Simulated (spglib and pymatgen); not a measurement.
## LaSiRh in P2₁3

```cif
data_La4Rh4Si4
_chemical_formula_sum 'La4 Si4 Rh4'
_space_group_name_H-M_alt 'P213'
_space_group_IT_number 198
_space_group_name_Hall 'P 2ac 2ab 3'
_cell_length_a 6.39128
_cell_length_b 6.39128
_cell_length_c 6.39128
_cell_angle_alpha 90.000
_cell_angle_beta 90.000
_cell_angle_gamma 90.000
loop_
_atom_site_label
_atom_site_type_symbol
_atom_site_symmetry_multiplicity
_atom_site_Wyckoff_symbol
_atom_site_fract_x
_atom_site_fract_y
_atom_site_fract_z
_atom_site_occupancy
La1 La 4 a 0.13721 0.13721 0.13721 1
Si1 Si 4 a 0.84056 0.84056 0.84056 1
Rh1 Rh 4 a 0.42269 0.42269 0.42269 1
```

Task: Which tensor components does the point group allow?

Result: 
```
Property                                                                               Result
------------------------  -------------------------------------------------------------------
Point group                                                                                23
Centre of inversion                                                                        no
Chiral (Sohncke) group                                                                    yes
Spontaneous polarisation                                                            forbidden
Dielectric tensor                                       1 independent; non-zero ε11, ε22, ε33
Piezoelectric tensor                                    1 independent; non-zero d14, d25, d36
Elastic tensor            3 independent; non-zero C11, C12, C13, C22, C23, C33, C44, C55, C66
```

(Cartesian frame: a along x, b in the xy plane; Voigt indices.)

Structure: Materials Project mp-1103155, relaxed with DFT. Analysis: spglib and pymatgen, 0.01 Å.
